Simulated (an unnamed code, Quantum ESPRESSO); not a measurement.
# Band edges of 1T-CaClI, 1 layer under strain, part 2 of 2

How do the band edges of 1T-CaClI, 1 layer move against the vacuum when the sheet is stretched?

Quantum ESPRESSO 7.5; plane-wave DFT, PBE, GBRV ultrasoft pseudopotentials; geometry by the unnamed code with PAW datasets.

So far: The structure; Geometry from the unnamed code.

## Step 3: The script

Under ESM bc1 levels count from the vacuum, or from the mean of the two vacuum levels where the sheet has a dipole, so band edges at unlike strains can be compared.

Level of this step: plane-wave DFT, PBE, GBRV ultrasoft pseudopotentials (Quantum ESPRESSO 7.5).

Contents of run.py:

```python
import json
import numpy as np
from ase import Atoms
from ase.calculators.espresso import Espresso, EspressoProfile

profile = EspressoProfile(command='mpirun -n 4 pw.x -nk 4', pseudo_dir='../pseudo')
pseudopotentials = {'Ca': 'ca_pbe_v1.uspp.F.UPF', 'Cl': 'cl_pbe_v1.4.uspp.F.UPF', 'I': 'i_pbe_v1.uspp.F.UPF'}
system = {'ecutwfc': 40, 'ecutrho': 200, 'occupations': 'smearing', 'smearing': 'fd', 'degauss': 0.002}


def calculator(name, kpts, **extra):
    data = dict(control=dict(tprnfor=True, verbosity='high', disk_io='none'),
                system=system | extra,
                electrons=dict(conv_thr=1e-09, mixing_beta=0.4, mixing_mode='plain',
                               electron_maxstep=100))
    return Espresso(profile=profile, directory=name, pseudopotentials=pseudopotentials, kpts=kpts, input_data=data)


def centre(atoms):
    z = atoms.positions[:, 2]
    atoms.positions[:, 2] -= (z.max() + z.min()) / 2  # ESM wants the slab about z = 0
    return atoms

sheet = Atoms(
    ['I', 'Ca', 'Cl'],
    scaled_positions=[
        [0.6666666667, 0.3333333333, 0.4138016537],
        [0.0000000000, 0.0000000000, 0.5170412100],
        [0.3333333333, 0.6666666667, 0.5875770623]],
    cell=[
        [4.325392810935, 0.000000000000, 0.000000000000],
        [-2.162696405468, 3.745900055616, 0.000000000000],
        [0.000000000000, 0.000000000000, 18.197750845800]],
    pbc=True)

rows = []
for strain in [-0.03, -0.015, 0.0, 0.015, 0.03]:
    atoms = sheet.copy()
    atoms.set_cell(sheet.cell.array * [[1 + strain], [1 + strain], [1]], scale_atoms=True)
    atoms = centre(atoms)
    atoms.calc = calculator(f's{strain:+.3f}', (12, 12, 1), assume_isolated='esm', esm_bc='bc1', nbnd=16)
    energy = atoms.get_potential_energy()
    levels = np.array([atoms.calc.get_eigenvalues(kpt=i) for i in range(len(atoms.calc.get_ibz_k_points()))])
    top, bottom = levels[:, 11].max(), levels[:, 12].min()
    direct = (levels[:, 12] - levels[:, 11]).min()
    rows.append([strain, energy, top, bottom, direct])
    print(f'strain {strain:+.3f}: E = {energy:.5f} eV, valence top {top:.3f}, conduction bottom {bottom:.3f}, '
          f'gap {bottom - top:.3f}, least direct gap {direct:.3f} eV')

x, energy, top, bottom, direct = np.array(rows).T
area = np.linalg.norm(np.cross(*sheet.cell[:2]))
stiffness = np.polyfit(x, energy, 2)[0] / area * 16.0218  # C11 + C12, heights clamped
print(f'valence and conduction edges move by {np.polyfit(x, top, 1)[0]:.2f} and {np.polyfit(x, bottom, 1)[0]:.2f} eV per unit biaxial strain')
print(f'C11 + C12 with clamped heights: {stiffness:.1f} N/m')
json.dump(dict(rows=rows, stiffness=stiffness), open('result.json', 'w'))
```

The run is started by

```console
OMP_NUM_THREADS=1 python run.py
```

The program printed:

```text
strain -0.030: E = -2371.55726 eV, valence top -6.308, conduction bottom -2.486, gap 3.823, least direct gap 4.399 eV
strain -0.015: E = -2371.58966 eV, valence top -6.398, conduction bottom -2.480, gap 3.918, least direct gap 4.381 eV
strain +0.000: E = -2371.59992 eV, valence top -6.478, conduction bottom -2.480, gap 3.998, least direct gap 4.355 eV
strain +0.015: E = -2371.59040 eV, valence top -6.550, conduction bottom -2.485, gap 4.064, least direct gap 4.320 eV
strain +0.030: E = -2371.56322 eV, valence top -6.612, conduction bottom -2.496, gap 4.116, least direct gap 4.280 eV
valence and conduction edges move by -5.06 and -0.17 eV per unit biaxial strain
C11 + C12 with clamped heights: 43.6 N/m
```

Hardware: 4 MPI ranks of Arm Neoverse V2, shared host.

The input that ASE wrote for the first run, and its log:

```
&CONTROL
   verbosity        = 'high'
   tprnfor          = .true.
   disk_io          = 'none'
   pseudo_dir       = '../pseudo'
/
&SYSTEM
   nbnd             = 16
   ecutwfc          = 40
   ecutrho          = 200
   occupations      = 'smearing'
   degauss          = 0.002
   smearing         = 'fd'
   assume_isolated  = 'esm'
   esm_bc           = 'bc1'
   ntyp             = 3
   nat              = 3
   ibrav            = 0
/
&ELECTRONS
   electron_maxstep = 100
   conv_thr         = 1e-09
   mixing_mode      = 'plain'
   mixing_beta      = 0.4
/
&IONS
/
&CELL
/
&FCP
/
&RISM
/
ATOMIC_SPECIES
I 126.90447 i_pbe_v1.uspp.F.UPF
Ca 40.078 ca_pbe_v1.uspp.F.UPF
Cl 35.45 cl_pbe_v1.4.uspp.F.UPF

K_POINTS automatic
12 12 1  0 0 0

CELL_PARAMETERS angstrom
4.19563102660695 0.00000000000000 0.00000000000000
-2.09781551330396 3.63352305394752 0.00000000000000
0.00000000000000 0.00000000000000 18.19775084580000

ATOMIC_POSITIONS angstrom
I 2.0978155135 1.2111743512 -1.5811607944  
Ca 0.0000000000 0.0000000000 0.2975669286  
Cl -0.0000000002 2.4223487028 1.5811607944
```

```text
Program PWSCF v.7.5 starts
[citation notice left out]

     Parallel version (MPI & OpenMP), running on       4 processor cores
     Number of MPI processes:                 4
     Threads/MPI process:                     1

     MPI processes distributed on     1 nodes
[... 1 line left out ...]

Warning: card &CELL ignored
Warning: card &FCP ignored
Warning: card &RISM ignored

     Current dimensions of program PWSCF are:
     Max number of different atomic species (ntypx) = 10
     Max number of k-points (npk) =  40000
     Max angular momentum in pseudopotentials (lmaxx) =  4
     Message from routine setup:
     using ibrav=0 with symmetry is DISCOURAGED, use correct ibrav instead

     K-points division:     npool     =       4
     Subspace diagonalization in iterative solution of the eigenvalue problem:
     a serial algorithm will be used

     G-vector sticks info
     --------------------
     sticks:   dense  smooth     PW     G-vecs:    dense   smooth      PW
     Sum         859     685    199                89297    63907   10209

     Using Slab Decomposition

     bravais-lattice index     =            0
     lattice parameter (alat)  =       7.9286  a.u.
     unit-cell volume          =    1872.1452 (a.u.)^3
     number of atoms/cell      =            3
     number of atomic types    =            3
     number of electrons       =        24.00
     number of Kohn-Sham states=           16
     kinetic-energy cutoff     =      40.0000  Ry
     charge density cutoff     =     200.0000  Ry
     scf convergence threshold =      1.0E-09
     mixing beta               =       0.4000
     number of iterations used =            8  plain     mixing
     Exchange-correlation=  SLA  PW   PBX  PBC
                           (   1   4   3   4   0   0   0)

     Effective Screening Medium Method
     =================================
     Boundary Conditions: Vacuum-Slab-Vacuum
     total charge in unit cell        =   0.0000
     grid points for fit at edges     =        4

[... 10 lines left out ...]
     PseudoPot. # 1 for I  read from file:
     ../pseudo/i_pbe_v1.uspp.F.UPF
     Pseudo is Ultrasoft + core correction, Zval =  7.0
     Generated by new atomic code, or converted to UPF format
     Using radial grid of  893 points,  6 beta functions with:
                l(1) =   0
                l(2) =   0
                l(3) =   1
                l(4) =   1
                l(5) =   2
                l(6) =   2
     Q(r) pseudized with  8 coefficients,  rinner =    1.500   1.500   1.500
                                                       1.500   1.500

     PseudoPot. # 2 for Ca read from file:
     ../pseudo/ca_pbe_v1.uspp.F.UPF
     Pseudo is Ultrasoft + core correction, Zval = 10.0
     Generated by new atomic code, or converted to UPF format
     Using radial grid of  845 points,  6 beta functions with:
                l(1) =   0
                l(2) =   0
[... 624 lines left out ...]

     End of self-consistent calculation

          k = 0.0000 0.0000 0.0000 (  7863 PWs)   bands (ev):

   -45.9957 -27.0582 -26.9930 -26.9930 -20.7420 -17.5298  -9.3945  -8.9647
    -8.9647  -7.4578  -6.3084  -6.3084  -1.9096  -1.6774  -1.6774  -1.5175

     occupation numbers
     1.0000   1.0000   1.0000   1.0000   1.0000   1.0000   1.0000   1.0000
     1.0000   1.0000   1.0000   1.0000   0.0000   0.0000   0.0000   0.0000

[... 108 lines left out ...]

     the Fermi energy is    -5.6064 ev

!    total energy              =    -174.30625881 Ry
     estimated scf accuracy    <          3.5E-10 Ry
     smearing contrib. (-TS)   =      -0.00000000 Ry
     internal energy E=F+TS    =    -174.30625881 Ry

     The total energy is F=E-TS. E is the sum of the following terms:
     one-electron contribution =     346.36205608 Ry
     hartree contribution      =    -174.55235385 Ry
     xc contribution           =     -69.88597370 Ry
     ewald contribution        =    -276.22998733 Ry

     convergence has been achieved in  32 iterations

     negative rho (up, down):  1.498E-02 0.000E+00

     Forces acting on atoms (cartesian axes, Ry/au):

     atom    1 type  1   force =     0.00000000   -0.00000000   -0.01017341
     atom    2 type  2   force =     0.00000000   -0.00000000    0.00035416
     atom    3 type  3   force =     0.00000000    0.00000000    0.00980277
     The non-local contrib.  to forces
     atom    1 type  1   force =     0.00000000   -0.00000000    0.08917455
     atom    2 type  2   force =     0.00000000   -0.00000000    0.01487758
     atom    3 type  3   force =     0.00000000    0.00000000   -0.07704727
     The ionic contribution  to forces
     atom    1 type  1   force =    -0.00000000    0.00000000  -25.71198958
     atom    2 type  2   force =    -0.00000000    0.00000000    2.28949165
     atom    3 type  3   force =     0.00000000   -0.00000000   23.42249792
     The local contribution  to forces
     atom    1 type  1   force =    -0.00000000    0.00000000   25.62529988
     atom    2 type  2   force =    -0.00000000    0.00000000   -2.30491991
     atom    3 type  3   force =     0.00000000   -0.00000000  -23.33638788
     The core correction contribution to forces
     atom    1 type  1   force =     0.00000000   -0.00000000   -0.01262692
     atom    2 type  2   force =     0.00000000   -0.00000000    0.00094241
     atom    3 type  3   force =    -0.00000000    0.00000000    0.00080060
     The Hubbard contrib.    to forces
     atom    1 type  1   force =     0.00000000    0.00000000    0.00000000
     atom    2 type  2   force =     0.00000000    0.00000000    0.00000000
     atom    3 type  3   force =     0.00000000    0.00000000    0.00000000
     The SCF correction term to forces
     atom    1 type  1   force =     0.00000000    0.00000000   -0.00003134
     atom    2 type  2   force =     0.00000000   -0.00000000   -0.00003758
     atom    3 type  3   force =    -0.00000000   -0.00000000   -0.00006060

     Total force =     0.014132     Total SCF correction =     0.000078
     Message from routine punch:
     Nothing written, as per user request (disk_io='none')

[... 1 line left out ...]

[... 1 line left out ...]

[... 1 line left out ...]

[... 3 lines left out ...]

[... 1 line left out ...]

[... 2 lines left out ...]

[... 1 line left out ...]

[... 1 line left out ...]

=------------------------------------------------------------------------------=
   JOB DONE.
=------------------------------------------------------------------------------=
```

Read from the output:

| Property | Result |
| --- | --- |
| biaxial stiffness | 43.61 N/m |

The band edge from the vacuum level by biaxial strain:

| biaxial strain (%) | valence top (eV) | conduction bottom (eV) |
| --- | --- | --- |
| -3.00 | -6.31 | -2.49 |
| -1.50 | -6.40 | -2.48 |
| 0.00 | -6.48 | -2.48 |
| 1.50 | -6.55 | -2.49 |
| 3.00 | -6.61 | -2.50 |

The gap by biaxial strain:

| biaxial strain (%) | on the mesh (eV) | least direct (eV) |
| --- | --- | --- |
| -3.00 | 3.82 | 4.40 |
| -1.50 | 3.92 | 4.38 |
| 0.00 | 4.00 | 4.35 |
| 1.50 | 4.06 | 4.32 |
| 3.00 | 4.12 | 4.28 |

Table of energy over the lowest by biaxial strain:

| biaxial strain (%) | energy over the lowest (meV) |
| --- | --- |
| -3.00 | 42.7 |
| -1.50 | 10.3 |
| 0.00 | 0 |
| 1.50 | 9.53 |
| 3.00 | 36.7 |

## Step 4: Running the series: PBE, PseudoDojo norm-conserving

Level of this step: plane-wave DFT, PBE, PseudoDojo norm-conserving pseudopotentials (Quantum ESPRESSO 7.5).

run.py is the input of step 3 with these lines changed:

```diff
@@ -6,4 +6,4 @@
 profile = EspressoProfile(command='mpirun -n 4 pw.x -nk 4', pseudo_dir='../pseudo')
-pseudopotentials = {'Ca': 'ca_pbe_v1.uspp.F.UPF', 'Cl': 'cl_pbe_v1.4.uspp.F.UPF', 'I': 'i_pbe_v1.uspp.F.UPF'}
-system = {'ecutwfc': 40, 'ecutrho': 200, 'occupations': 'smearing', 'smearing': 'fd', 'degauss': 0.002}
+pseudopotentials = {'Ca': 'Ca.dojo-sr-pbe-0.4.1-standard.upf', 'Cl': 'Cl.dojo-sr-pbe-0.4.1-standard.upf', 'I': 'I.dojo-sr-pbe-0.4.1-standard.upf'}
+system = {'ecutwfc': 62, 'ecutrho': 248, 'occupations': 'smearing', 'smearing': 'fd', 'degauss': 0.002}
```

The run is started by

```console
OMP_NUM_THREADS=1 python run.py
```

The program printed:

```text
strain -0.030: E = -1857.66293 eV, valence top -6.305, conduction bottom -2.480, gap 3.825, least direct gap 4.410 eV
strain -0.015: E = -1857.69510 eV, valence top -6.395, conduction bottom -2.475, gap 3.920, least direct gap 4.390 eV
strain +0.000: E = -1857.70516 eV, valence top -6.476, conduction bottom -2.475, gap 4.000, least direct gap 4.362 eV
strain +0.015: E = -1857.69547 eV, valence top -6.547, conduction bottom -2.481, gap 4.066, least direct gap 4.327 eV
strain +0.030: E = -1857.66815 eV, valence top -6.610, conduction bottom -2.492, gap 4.118, least direct gap 4.286 eV
valence and conduction edges move by -5.08 and -0.20 eV per unit biaxial strain
C11 + C12 with clamped heights: 43.5 N/m
```

Read from the output:

* biaxial stiffness: 43.55 N/m

The band edge from the vacuum level by biaxial strain:

| biaxial strain (%) | valence top (eV) | conduction bottom (eV) |
| --- | --- | --- |
| -3.00 | -6.31 | -2.48 |
| -1.50 | -6.40 | -2.48 |
| 0.00 | -6.48 | -2.48 |
| 1.50 | -6.55 | -2.48 |
| 3.00 | -6.61 | -2.49 |

Gap against biaxial strain:

| biaxial strain (%) | on the mesh (eV) | least direct (eV) |
| --- | --- | --- |
| -3.00 | 3.83 | 4.41 |
| -1.50 | 3.92 | 4.39 |
| 0.00 | 4.00 | 4.36 |
| 1.50 | 4.07 | 4.33 |
| 3.00 | 4.12 | 4.29 |

Table of energy over the lowest by biaxial strain:

| biaxial strain (%) | energy over the lowest (meV) |
| --- | --- |
| -3.00 | 42.2 |
| -1.50 | 10.1 |
| 0.00 | 0 |
| 1.50 | 9.69 |
| 3.00 | 37.0 |

## Step 5: Running the series, with ecutrho = 20

One more run, with a changed input.

Level of this step: plane-wave DFT, PBE, GBRV ultrasoft pseudopotentials (Quantum ESPRESSO 7.5).

run.py is the input of step 3 with these lines changed:

```diff
@@ -7,3 +7,3 @@
 pseudopotentials = {'Ca': 'ca_pbe_v1.uspp.F.UPF', 'Cl': 'cl_pbe_v1.4.uspp.F.UPF', 'I': 'i_pbe_v1.uspp.F.UPF'}
-system = {'ecutwfc': 40, 'ecutrho': 200, 'occupations': 'smearing', 'smearing': 'fd', 'degauss': 0.002}
+system = {'ecutwfc': 40, 'ecutrho': 20, 'occupations': 'smearing', 'smearing': 'fd', 'degauss': 0.002}
 
@@ -14,3 +14,3 @@
                 electrons=dict(conv_thr=1e-09, mixing_beta=0.4, mixing_mode='plain',
-                               electron_maxstep=100))
+                               electron_maxstep=60))
     return Espresso(profile=profile, directory=name, pseudopotentials=pseudopotentials, kpts=kpts, input_data=data)
@@ -36,3 +36,3 @@
 rows = []
-for strain in [-0.03, -0.015, 0.0, 0.015, 0.03]:
+for strain in [-0.03, -0.015, 0.0]:
     atoms = sheet.copy()
```

The run is started by

```console
OMP_NUM_THREADS=1 python run.py
```

The program printed:

```text
subprocess.CalledProcessError: the calculator's command failed
```

The input that ASE wrote for the run that failed, and its log:

```
&CONTROL
   verbosity        = 'high'
   tprnfor          = .true.
   disk_io          = 'none'
   pseudo_dir       = '../pseudo'
/
&SYSTEM
   nbnd             = 16
   ecutwfc          = 40
   ecutrho          = 20
   occupations      = 'smearing'
   degauss          = 0.002
   smearing         = 'fd'
   assume_isolated  = 'esm'
   esm_bc           = 'bc1'
   ntyp             = 3
   nat              = 3
   ibrav            = 0
/
&ELECTRONS
   electron_maxstep = 60
   conv_thr         = 1e-09
   mixing_mode      = 'plain'
   mixing_beta      = 0.4
/
&IONS
/
&CELL
/
&FCP
/
&RISM
/
ATOMIC_SPECIES
I 126.90447 i_pbe_v1.uspp.F.UPF
Ca 40.078 ca_pbe_v1.uspp.F.UPF
Cl 35.45 cl_pbe_v1.4.uspp.F.UPF

K_POINTS automatic
12 12 1  0 0 0

CELL_PARAMETERS angstrom
4.19563102660695 0.00000000000000 0.00000000000000
-2.09781551330396 3.63352305394752 0.00000000000000
0.00000000000000 0.00000000000000 18.19775084580000

ATOMIC_POSITIONS angstrom
I 2.0978155135 1.2111743512 -1.5811607944  
Ca 0.0000000000 0.0000000000 0.2975669286  
Cl -0.0000000002 2.4223487028 1.5811607944
```

```text
Program PWSCF v.7.5 starts
[citation notice left out]

     Parallel version (MPI & OpenMP), running on       4 processor cores
     Number of MPI processes:                 4
     Threads/MPI process:                     1

     MPI processes distributed on     1 nodes
[... 1 line left out ...]

Warning: card &CELL ignored
Warning: card &FCP ignored
Warning: card &RISM ignored

     Current dimensions of program PWSCF are:
     Max number of different atomic species (ntypx) = 10
     Max number of k-points (npk) =  40000
     Max angular momentum in pseudopotentials (lmaxx) =  4

 %%%%%%%%%%%%%%%%%%%%%%%%%%%%%%%%%%%%%%%%%%%%%%%%%%%%%%%%%%%%%%%%%%%%%%%%%%%%%%
     Error in routine set_cutoff (1):
     ecutrho <= ecutwfc?!?
 %%%%%%%%%%%%%%%%%%%%%%%%%%%%%%%%%%%%%%%%%%%%%%%%%%%%%%%%%%%%%%%%%%%%%%%%%%%%%%

     stopping ...
```

The run ended with an error.

The fault put into the input: a density cutoff under four times the waves' (ecutrho = 20).

ecutrho can't lie under ecutwfc; four times for norm-conserving files and more for ultrasoft ones is the rule.

## Step 6: By hand

Under equal strain ε in the plane, E = A (C11 + C12) ε². From the points at ±1.5 %: d²E/dε² = (10.27 + 9.53 − 2 × 0.00) meV / 0.015² = 88 eV, and 88/(2 × 16.202 Å²) × 16.02 = 43 N/m.

## Step 7: Results

```json
{
 "C11 + C12, heights clamped, PBE, GBRV ultrasoft": "44 N/m",
 "gap on the mesh at zero strain, PBE, GBRV ultrasoft": "4.00 eV",
 "valence top below the mean of the two vacuum levels at zero strain, PBE, GBRV ultrasoft": "6.48 eV",
 "shift of the valence top per unit biaxial strain, PBE, GBRV ultrasoft": "-5.1 eV",
 "shift of the conduction bottom per unit biaxial strain, PBE, GBRV ultrasoft": "-0.2 eV",
 "C11 + C12, heights clamped, PBE, PseudoDojo norm-conserving": "44 N/m",
 "gap on the mesh at zero strain, PBE, PseudoDojo norm-conserving": "4.00 eV",
 "valence top below the mean of the two vacuum levels at zero strain, PBE, PseudoDojo norm-conserving": "6.48 eV",
 "shift of the valence top per unit biaxial strain, PBE, PseudoDojo norm-conserving": "-5.1 eV",
 "shift of the conduction bottom per unit biaxial strain, PBE, PseudoDojo norm-conserving": "-0.2 eV"
}
```

**Reading.** The sheet's biaxial stiffness comes to 44 N/m and its gap at zero strain to 4.00 eV (PBE, GBRV ultrasoft). From −3 % to +3 % the gap on the mesh goes from 3.82 to 4.12 eV; it is indirect at every strain. Heights are clamped under strain, which makes a sheet with several atomic planes too stiff. Semilocal gaps are too small. The sheet carries a dipole, so the two faces have unlike vacuum levels and the zero lies between them. Spin-orbit coupling is left out; depending on the atoms that carry the levels of interest, it can split and shift them by tens to hundreds of meV.

[Logs are printed without paths, hosts, clocks, repeated set-up lines and the standing remarks that a program may print on its own settings, such as how far it seeks lower states.]

[Hosts, paths, dates, database ids (printed as entryN), source tags and the programs' standing remarks are cut or masked in the printed files.]

[Maps of the electrostatic potential energy from the unnamed code leave out the sawtooth potential of an applied field or a dipole correction, so their vacuum need not be flat; planar profiles and work functions include it.]
